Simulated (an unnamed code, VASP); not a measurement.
## Cross-check of Sn2Ge between VASP and the unnamed code

Wanted: the spread between two codes on one cell, functional and k mesh. The cell is generated by rule, not measured, and may not be a known phase. The cell is taken from a series of runs on this material, whose earlier steps may have relaxed, scaled, displaced or heated it; both programs get it as it stands.

Program: the unnamed code. Level of theory: plane waves, with VASP 6.6.1 beside it; LDA. Results are calculated unless marked as measured.

The structure was built from a prototype and need not be the compound's stable phase.

## 1. Set-up

Symmetry: P-42c, No. 112, tetragonal system. The conventional cell has a = 5.876 Å, b = 5.876 Å, c = 11.751 Å, α = 90.00°, β = 90.00°, γ = 90.00°. Ge has 4 Sn at 2.54 Å nearest. Nearest to Ge lie 4 Sn at 2.54 Å. Nearest to Sn lie 2 Ge at 2.54 Å. Farther neighbours are not listed.

Coordinates:

```
Ge Sn
1.0
     5.87552    0.00000    0.00000
     0.00000    5.87552    0.00000
     0.00000    0.00000   11.75104
Ge Sn
4 8
Direct
  0.00000 0.00000 0.50000
  0.00000 0.00000 0.00000
  0.50000 0.50000 0.25000
  0.50000 0.50000 0.75000
  0.25481 0.24519 0.12500
  0.24519 0.25481 0.62500
  0.74519 0.75481 0.12500
  0.75481 0.74519 0.62500
  0.74519 0.24519 0.37500
  0.75481 0.25481 0.87500
  0.25481 0.75481 0.37500
  0.24519 0.74519 0.87500
```

## 2. VASP: single point, LDA, pair 1

With cell and atoms fixed, the geometry can't cause a difference; cores, projectors, grids and the points listed under the comparison can.

Lines of VASP's logs that name or quote its potential files are left out.

File INCAR:

```
SYSTEM = Sn2Ge
PREC = Accurate
ENCUT = 500
EDIFF = 1E-06
NELM = 120
ISMEAR = 1
SIGMA = 0.2
LREAL = .FALSE.
ALGO = Normal
GGA = PW92
NBANDS = 104
LORBIT = 11
LWAVE = .FALSE.
LCHARG = .FALSE.
ISIF = 2
LASPH = .TRUE.
GGA_COMPAT = .FALSE.
KPAR = 2
```

File POSCAR:

```
Sn2Ge
1.0
    5.8755194800      0.0000000000      0.0000000000
    0.0000000000      5.8755194800      0.0000000000
    0.0000000000      0.0000000000     11.7510389600
Ge Sn
4 8
Direct
    0.0000000000      0.0000000000      0.5000000000
    0.0000000000      0.0000000000      0.0000000000
    0.5000000000      0.5000000000      0.2500000000
    0.5000000000      0.5000000000      0.7500000000
    0.2548139184      0.2451860816      0.1250000000
    0.2451860816      0.2548139184      0.6250000000
    0.7451860816      0.7548139184      0.1250000000
    0.7548139184      0.7451860816      0.6250000000
    0.7451860816      0.2451860816      0.3750000000
    0.7548139184      0.2548139184      0.8750000000
    0.2548139184      0.7548139184      0.3750000000
    0.2451860816      0.7451860816      0.8750000000
```

File KPOINTS:

```
Automatic mesh
0
Gamma
6 6 4
0 0 0
```

The projector-augmented-wave data sets are Ge_d and Sn_d (LDA family, release 64).

Run with:

```bash
$ mpirun -np 2 vasp_std
```

Numbers of over 12 decimals in the logs are rounded to 6 here.

Output:

```text
[banner, memory and clock lines left out]
running    2 mpi-ranks, on    1 nodes
 distrk:  each k-point on    1 cores,    2 groups
 distr:  one band on    1 cores,    1 groups

 POSCAR found type information on POSCAR GeSn
 POSCAR found :  2 types and      12 ions
|                                                                             |
|               ----> ADVICE to this user running VASP <----                  |
|                                                                             |
|     You enforced a specific xc type in the INCAR file but a different       |
|     [... a line on the potential file left out ...]
|     I HOPE YOU KNOW WHAT YOU ARE DOING!                                     |
|                                                                             |

 LDA part: xc-table for (Slater(with rela. corr.)+PW92), standard interpolation
 POSCAR, INCAR and KPOINTS ok, starting setup
 FFT: planning ... GRIDC
 FFT: planning ... GRID_SOFT
 FFT: planning ... GRID
 WAVECAR not read
 entering main loop
       N       E                     dE             d eps       ncg     rms          rms(c)
DAV:   1     0.215728504489E+04    0.21573E+04   -0.77087E+04  7624   0.291E+03
DAV:   2     0.466715110740E+03   -0.16906E+04   -0.16279E+04  6240   0.921E+02
DAV:   3     0.568897504314E+01   -0.46103E+03   -0.44734E+03  6408   0.284E+02
DAV:   4    -0.458145948604E+02   -0.51504E+02   -0.49862E+02  7072   0.102E+02
DAV:   5    -0.480953020849E+02   -0.22807E+01   -0.22623E+01  6832   0.227E+01    0.742E+00
DAV:   6    -0.472400628289E+02    0.85524E+00   -0.16144E+00  8560   0.627E+00    0.368E+00
DAV:   7    -0.470961735849E+02    0.14389E+00   -0.98079E-01  7112   0.335E+00    0.732E-01
DAV:   8    -0.470868279454E+02    0.93456E-02   -0.17696E-01  7096   0.293E+00    0.326E-01
DAV:   9    -0.470871700431E+02   -0.34210E-03   -0.22087E-02  7312   0.107E+00    0.122E-01
DAV:  10    -0.470874037846E+02   -0.23374E-03   -0.39646E-03  9584   0.412E-01    0.691E-02
DAV:  11    -0.470873829126E+02    0.20872E-04   -0.66136E-04  7152   0.209E-01    0.190E-02
DAV:  12    -0.470873813431E+02    0.15695E-05   -0.22602E-04  7696   0.172E-01    0.103E-02
DAV:  13    -0.470873856425E+02   -0.42995E-05   -0.67178E-05  7240   0.751E-02    0.461E-03
DAV:  14    -0.470873886763E+02   -0.30337E-05   -0.35159E-05  5440   0.262E-02    0.275E-03
DAV:  15    -0.470873882681E+02    0.40819E-06   -0.21547E-06  4584   0.282E-02
   1 F= -.47087388E+02 E0= -.47089231E+02  d E =0.552896E-02
```

From OUTCAR (step 2):

```text
ion  position               nearest neighbor table
   1  0.000  0.000  0.500-   6 2.54   8 2.54   9 2.54  11 2.54
   2  0.000  0.000  0.000-   5 2.54   7 2.54  10 2.54  12 2.54
   3  0.500  0.500  0.250-   5 2.54   7 2.54   9 2.54  11 2.54
   4  0.500  0.500  0.750-   6 2.54   8 2.54  10 2.54  12 2.54
   5  0.255  0.245  0.125-   2 2.54   3 2.54
   6  0.245  0.255  0.625-   1 2.54   4 2.54
   7  0.745  0.755  0.125-   2 2.54   3 2.54
   8  0.755  0.745  0.625-   1 2.54   4 2.54
   9  0.745  0.245  0.375-   1 2.54   3 2.54
  10  0.755  0.255  0.875-   2 2.54   4 2.54
  11  0.255  0.755  0.375-   1 2.54   3 2.54
  12  0.245  0.745  0.875-   2 2.54   4 2.54

  LATTYP: Found a simple tetragonal cell.
 ALAT       =     5.8755194800
 C/A-ratio  =     2.0000000000

 Subroutine GETGRP returns: Found  8 space group operations
 (whereof  4 operations were pure point group operations)

The static configuration has the point symmetry S_4 .
 The point group associated with its full space group is D_2d.

 Found     30 irreducible k-points:

   k-points           NKPTS =     30   k-points in BZ     NKDIM =     30   number of bands    NBANDS=    104

   dimension x,y,z NGX =    48 NGY =   48 NGZ =   90
   dimension x,y,z NGXF=    96 NGYF=   96 NGZF=  180

   ENCUT  =  500.0 eV  36.75 Ry    6.06 a.u.  10.71 10.71 21.42*2*pi/ulx,y,z

   NELECT =     168.0000    total number of electrons

 k-points in reciprocal lattice and weights: Automatic mesh
   0.00000000  0.00000000  0.00000000       0.007
   0.16666667  0.00000000  0.00000000       0.028
   0.33333333  0.00000000  0.00000000       0.028
   0.50000000  0.00000000  0.00000000       0.014
   0.16666667  0.16666667  0.00000000       0.028
   0.33333333  0.16666667  0.00000000       0.056
   0.50000000  0.16666667  0.00000000       0.028
   0.33333333  0.33333333  0.00000000       0.028
   0.50000000  0.33333333  0.00000000       0.028
[...]
0.50000000  0.33333333  0.50000000       0.028
   0.50000000  0.50000000  0.50000000       0.007

 average (electrostatic) potential at core
       1 -76.1779       2 -76.1779       3 -76.1777       4 -76.1777       5-102.7694
       6-102.7694       7-102.7694       8-102.7694       9-102.7694      10-102.7694
      11-102.7694      12-102.7694

 E-fermi :   4.1468

 k-point     1 :       0.0000    0.0000    0.0000
  band No.  band energies     occupation
    ...
     79       2.0936      2.00000
     80       3.1466      2.00000
     81       3.1580      2.00000
     82       3.9591      2.03504
     83       3.9599      2.03387
     84       4.5185     -0.02457
     85       4.5185     -0.02457
     86       4.7767     -0.00008
     87       4.8049     -0.00003
     88       5.0474     -0.00000
    ...

 k-point     2 :       0.1667    0.0000    0.0000
  band No.  band energies     occupation
    ...
     81       3.2224      2.00000
     82       3.5941      2.00066
     83       3.5943      2.00066
     84       3.9611      2.03209
     85       3.9760      2.00534
     86       4.7109     -0.00049
     87       4.7135     -0.00046
     88       4.7259     -0.00033
     89       5.2916     -0.00000
     90       5.2982     -0.00000
    ...

 k-point     3 :       0.3333    0.0000    0.0000
  band No.  band energies     occupation
    ...
     80       3.0009      2.00000
     81       3.0021      2.00000
     82       3.0987      2.00000
     83       3.4357      2.00001
     84       3.9042      2.07087
     85       4.4770     -0.04145
     86       4.4811     -0.03960
     87       4.6284     -0.00346
     88       4.6291     -0.00341
     89       5.3095     -0.00000
    ...

  Total        0.2116244      0.2116244     -0.3348438      0.0000000      0.0000000      0.0000000
  in kB        0.8358097      0.8358097     -1.3224646      0.0000000      0.0000000      0.0000000
  external PRESSURE =       0.1163850 kB  Pullay stress =       0.0000000 kB

  energy-cutoff  :      500.00
  volume of cell :      405.67
      direct lattice vectors                 reciprocal lattice vectors
     5.875519480  0.000000000  0.000000000     0.170197717  0.000000000  0.000000000
     0.000000000  5.875519480  0.000000000     0.000000000  0.170197717  0.000000000
     0.000000000  0.000000000 11.751038960     0.000000000  0.000000000  0.085098858

 POSITION                                       TOTAL-FORCE (eV/Angst)
 -----------------------------------------------------------------------------------
      0.00000      0.00000      5.87552        -0.000000      0.000000      0.000000
      0.00000      0.00000      0.00000        -0.000000      0.000000      0.000000
      2.93776      2.93776      2.93776        -0.000000      0.000000      0.000000
      2.93776      2.93776      8.81328        -0.000000      0.000000      0.000000
      1.49716      1.44060      1.46888         0.096406     -0.097542      0.001338
      1.44060      1.49716      7.34440        -0.097542      0.096406      0.001338
      4.37836      4.43492      1.46888        -0.096406      0.097542      0.001338
      4.43492      4.37836      7.34440         0.097542     -0.096406      0.001338
      4.37836      1.44060      4.40664        -0.096406     -0.097542     -0.001338
      4.43492      1.49716     10.28216         0.097542      0.096406     -0.001338
      1.49716      4.43492      4.40664         0.096406      0.097542     -0.001338
      1.44060      4.37836     10.28216        -0.097542     -0.096406     -0.001338
 -----------------------------------------------------------------------------------
    total drift:                               -0.000000     -0.000000      0.000000

  FREE ENERGIE OF THE ION-ELECTRON SYSTEM (eV)
  ---------------------------------------------------
  free  energy   TOTEN  =       -47.0873882681 eV

  energy  without entropy=      -47.0929172257  energy(sigma->0) =      -47.08923125

 total charge
# of ion       s       p       d       tot
------------------------------------------
    1        1.229   1.172  10.035  12.436
    2        1.229   1.172  10.035  12.436
    3        1.229   1.172  10.035  12.436
    4        1.229   1.172  10.035  12.436
    5        1.271   0.991   9.962  12.224
    6        1.271   0.991   9.962  12.224
    7        1.271   0.991   9.962  12.224
    8        1.271   0.991   9.962  12.224
    9        1.271   0.991   9.962  12.224
   10        1.271   0.991   9.962  12.224
   11        1.271   0.991   9.962  12.224
   12        1.271   0.991   9.962  12.224
--------------------------------------------------
tot         15.084  12.619 119.832 147.536

[... 3 further parts left out ...]
```

The run ends at a pressure of 0.01 GPa, with forces up to 0.14 eV/Å.

## 3. The unnamed code: single point, LDA, pair 1

The unnamed code runs on its default PAW (the set named soft_2) files.

The same cell, functional (in two slightly different forms), mesh and smearing now go to the unnamed code, which takes its cutoff from its data sets.

File input.yaml:

```yaml
crystal:
  lattice:
    - [5.87551948, 0.0, 0.0]
    - [0.0, 5.87551948, 0.0]
    - [0.0, 0.0, 11.75103896]
  atoms:
    - { symbol: Ge, position: [0.0, 0.0, 0.5] }
    - { symbol: Ge, position: [0.0, 0.0, 0.0] }
    - { symbol: Ge, position: [0.5, 0.5, 0.25] }
    - { symbol: Ge, position: [0.5, 0.5, 0.75] }
    - { symbol: Sn, position: [0.2548139184, 0.2451860816, 0.125] }
    - { symbol: Sn, position: [0.2451860816, 0.2548139184, 0.625] }
    - { symbol: Sn, position: [0.7451860816, 0.7548139184, 0.125] }
    - { symbol: Sn, position: [0.7548139184, 0.7451860816, 0.625] }
    - { symbol: Sn, position: [0.7451860816, 0.2451860816, 0.375] }
    - { symbol: Sn, position: [0.7548139184, 0.2548139184, 0.875] }
    - { symbol: Sn, position: [0.2548139184, 0.7548139184, 0.375] }
    - { symbol: Sn, position: [0.2451860816, 0.7451860816, 0.875] }
kpoints:
  mp_grid: { grid: [6, 6, 4] }
hamiltonian:
  xc: lda
scf:
  occupations: { method: methfessel_paxton, width: 0.2 }
output:
  forces: true
  stress: true
  eigenvalues: true
```

Run with:

```bash
$ dft run input.yaml --threads 8 --pin off --max-ram 14336MiB --backend cpu --events-out ev --progress --plain --runs-dir out
```

Output:

```text
Engine: dft, aarch64-unknown-linux-gnu
Pseudopotentials: kind: paw
Pseudopotential: Ge, paw, valence charge 14, recommended cutoff 420 eV (normal), Ge.paw
Pseudopotential: Sn, paw, valence charge 14, recommended cutoff 420 eV (normal), Sn.paw
Functional definition: SPW92
  exchange = slater_x
  correlation = pw_c
Crystal: 12 atoms, lattice volume = 405.666 Å³
Basis set: ecut = 420 eV, 7891 PW (Γ)
Bands: 101, of which v1, the nominal top of the filled ones, is band 84 counted from 1 (83 counted from 0)
Symmetry: 8 space group operations
Space group: P-42c (ITA 112), of the structure as read, at distance tolerance 7.4e-5 Å
k-points: 30 of 144 (time reversal used)
Non-local potential: Ge, projectors of the file, l = 0: 2, l = 1: 2, l = 2: 3, l = 3: 1
Non-local potential: Sn, projectors of the file, l = 0: 2, l = 1: 2, l = 2: 2, l = 3: 2
PAW form: soft (Blöchl's): semilocal exchange-correlation on the pseudo side does not see the compensation charge
PAW frozen core: Ge, regenerated for the run's functional, and the local potential with it (the file was generated under x = pbe(κ = 0.804, μ = 0.219515), c = pbe(β = 0.066725))
PAW frozen core: Sn, regenerated for the run's functional, and the local potential with it (the file was generated under x = pbe(κ = 0.804, μ = 0.219515), c = pbe(β = 0.066725))
PAW one-centre angular grid: Ge, 590 points (default); XC on 64 Gauss nodes
PAW one-centre angular grid: Sn, 590 points (default); XC on 64 Gauss nodes
Initial density: superposition of atomic densities (neutral atoms: chi_scale 0, normalization atom), corrected by the library's trained network
Initial wavefunctions: pseudopotential atomic-orbital guess
Functional: x = slater, c = lda
SCF iter   1: F=—  HF=-63889.631970 eV  |F-HF|=—  |Δ(HF+E_count)|=         —  Δρ=5.33e-3  dr2=6.93e-2  ethr=1.77e-3  ⟨swp⟩=7.3  Hψ=13277  notcnv=0
preconditioner: auto → LDOS  [metal: Δε(μ)=0.019 eV  Ē_g=6.842 eV  σ=0.200 eV  W_gap=0.08  n_scr=76 (ndim 8)  ℏωp=12.8 eV  f_vac=0.012  D(μ)=6.65/eV (n_scr^D=38)  β→1.0]
SCF iter   2: F=—  HF=-63889.616910 eV  |F-HF|=—  |Δ(HF+E_count)|=   1.51e-2  S|Δr|=    0.00e0  Δρ=2.42e-3  dr2=1.77e-2  ethr=4.12e-5  ⟨swp⟩=2.0  Hψ=6055  notcnv=0
preconditioner: auto → Kerker (q_TF=auto, 2.355 Å⁻¹)  [metal: Δε(μ)=0.017 eV  Ē_g=6.846 eV  σ=0.200 eV  W_gap=0.07  n_scr=76 (ndim 8)  ℏωp=12.8 eV  f_vac=0.006  D(μ)=6.72/eV (n_scr^D=38)  β→0.5]
SCF iter   3: F=—  HF=-63889.605112 eV  |F-HF|=—  |Δ(HF+E_count)|=   1.18e-2  S|Δr|=    0.00e0  Δρ=6.42e-4  dr2=2.34e-3  ethr=1.05e-5  ⟨swp⟩=2.0  Hψ=5390  notcnv=0
SCF iter   4: F=—  HF=-63889.604673 eV  |F-HF|=—  |Δ(HF+E_count)|=   4.39e-4  S|Δr|=    0.00e0  Δρ=1.59e-4  dr2=1.40e-4  ethr=1.39e-6  ⟨swp⟩=2.0  Hψ=3564  notcnv=0
SCF iter   5: F=—  HF=-63889.604610 eV  |F-HF|=—  |Δ(HF+E_count)|=   6.35e-5  S|Δr|=    0.00e0  Δρ=5.90e-5  dr2=2.01e-5  ethr=8.31e-8  ⟨swp⟩=2.1  Hψ=5407  notcnv=0
SCF iter   6: F=—  HF=-63889.604555 eV  |F-HF|=—  |Δ(HF+E_count)|=   5.48e-5  S|Δr|=    0.00e0  Δρ=1.89e-5  dr2=2.34e-6  ethr=1.20e-8  ⟨swp⟩=2.0  Hψ=5430  notcnv=0
SCF iter   7: F=—  HF=-63889.604555 eV  |F-HF|=—  |Δ(HF+E_count)|=   4.86e-7  S|Δr|=    0.00e0  Δρ=5.24e-6  dr2=3.08e-7  ethr=1.39e-9  ⟨swp⟩=2.0  Hψ=3166  notcnv=0
SCF iter   8: F=-63889.604555 eV  HF=-63889.604555 eV  |F-HF|=1.59e-9  |Δ(HF+E_count)|=   3.68e-8  S|Δr|=    0.00e0  Δρ=1.64e-6  dr2=2.13e-8  ethr=5.95e-11  ⟨swp⟩=11.7  Hψ=13729  notcnv=0
SCF 1 converged in 8 iterations: F = -63889.604555 eV  dr2 = 2.13e-8
  greatest PAW one-centre occupation: 0.998 electrons in one spin orbital (limit 2), on the Ge atom at site 2 (counted from 0), in its partial waves of l = 2
SCF converged after 8 iterations
Stability not checked: this state was not tested for a lower state beside it, because cold or Methfessel-Paxton smearing, or corrected tetrahedra, fill the levels in a way that the test cannot read (fill_not_monotonic; see scf.lower_state_search)
Free energy (F): -63889.604555 eV
Harris-Foulkes:  -63889.604555 eV  (|F-HF|=1.59e-9)
Internal energy: -63889.609885 eV  (E = F + TS)
E sigma→0 (E₀):  -63889.605888 eV
Entropy (-TS):   0.005330 eV (0.444 meV/atom)
Fermi energy:    6.373424 eV
--- Per-component energies (eV) ---
  E_band       = -1877.444554
  E_kinetic    = 1941.125550
  E_local      = -20679.308468  (includes V_loc(G=0)·N_el)
  E_nonlocal   = 1454.739210
  E_hartree    = 10264.068574
  E_xc         = -3327.325151
  E_vxc        = -1040.817221  (∫ρ·V_xc dr)
  E_paw        = -39708.045558  (= ΣΔE_a)
  E_vpaw       = -4081.321108  (= ΣTr[D̂ρ^β])
  E_aug_tail   = 0.001414  (compensation charges beyond the density's cutoff)
  E_ewald      = -13845.897948
  E_core_change = 11.032491  (= ΣΔE_core)
  E_smearing   = 0.005330  (= −TS)
  E_closure    = -0.000000  (closes the sum)
  Σ components = -63889.604555   (vs F -63889.604555, Δ=0.00e0)
--- Forces (eV/Å), atoms counted from 1 ---
  atom   1  Ge     0.00000000     0.00000000     0.00000000
  atom   2  Ge     0.00000000     0.00000000    -0.00000000
  atom   3  Ge    -0.00000000     0.00000000     0.00000000
  atom   4  Ge    -0.00000000     0.00000000     0.00000000
  atom   5  Sn     0.09624465    -0.09732077     0.00129565
  atom   6  Sn    -0.09732077     0.09624465     0.00129565
  atom   7  Sn    -0.09624465     0.09732077     0.00129565
  atom   8  Sn     0.09732077    -0.09624465     0.00129565
  atom   9  Sn    -0.09624465    -0.09732077    -0.00129565
  atom  10  Sn     0.09732077     0.09624465    -0.00129565
  atom  11  Sn     0.09624465     0.09732077    -0.00129565
  atom  12  Sn    -0.09732077    -0.09624465    -0.00129565
  max |Σ_I F_I| component: 4.16e-17 eV/Å
--- Stress (GPa, compression-positive) ---
        0.137018       0.000000       0.000000
        0.000000       0.137018      -0.000000
        0.000000       0.000000      -0.072416
  P = ⅓ Tr σ = 0.0672 GPa (0.672 kbar)
--- Band table (eV; the first three rows and the last of 30) ---
  k-point 0: bands = [... 80 lower, 5.3916, 6.1782, 6.1792, 6.7473, 6.7473, 7.0026, 7.0302, 7.2788, ... 13 higher]
  k-point 1: bands = [... 80 lower, 5.5381, 5.9147, 5.9381, 6.7054, 6.7054, 7.0665, 7.0665, 7.0963, ... 13 higher]
  k-point 2: bands = [... 80 lower, 5.0777, 5.0777, 6.5500, 6.5500, 6.7271, 6.7271, 6.8322, 6.8322, ... 13 higher]
  k-point 29: bands = [... 80 lower, 5.7120, 5.7120, 6.5675, 6.5675, 7.3754, 7.3754, 7.9907, 7.9907, ... 13 higher]
```

The job ended after 16 s (8 threads of Arm Neoverse V2, shared host; peak memory 2.1 GiB).

The run ends at a pressure of 0.07 GPa, with forces up to 0.14 eV/Å.

## 4. Comparison

Known differences besides the potentials themselves: the cutoff is 420 eV in the unnamed code and 500 eV in VASP; VASP's log shows a relativistic correction to its local exchange, the unnamed code's none. Total energies have different zeros and are not compared.

Compared:

```tsv
quantity	unnamed code	VASP	difference
pressure (GPa)	0.07	0.01	+0.06
```

Forces on 8 of the 12 atoms, those with the largest forces and the largest differences (eV/Å; atoms numbered as in POSCAR):

```tsv
atom	unnamed code x, y, z	VASP x, y, z
Sn5	0.096, -0.097, 0.001	0.096, -0.098, 0.001
Sn6	-0.097, 0.096, 0.001	-0.098, 0.096, 0.001
Sn7	-0.096, 0.097, 0.001	-0.096, 0.098, 0.001
Sn8	0.097, -0.096, 0.001	0.098, -0.096, 0.001
Sn9	-0.096, -0.097, -0.001	-0.096, -0.098, -0.001
Sn10	0.097, 0.096, -0.001	0.098, 0.096, -0.001
Sn11	0.096, 0.097, -0.001	0.096, 0.098, -0.001
Sn12	-0.097, -0.096, -0.001	-0.098, -0.096, -0.001
```

The forces differ by 0.1 meV/Å r.m.s., which is 0.2 % of the r.m.s. force of 0.065 eV/Å (both taken over all components).

[end of part 1 of 2]

[Lines on the potential files, build, host, timing and source positions are cut from VASP's logs without a mark.]

[Logs are printed without paths, hosts, clocks, repeated set-up lines and the standing remarks that a program may print on its own settings, such as how far it seeks lower states.]

[Hosts, paths, dates, database ids (printed as entryN), source tags and the programs' standing remarks are cut or masked in the printed files.]

[VASP runs that did not converge can be left out without a line of their own.]
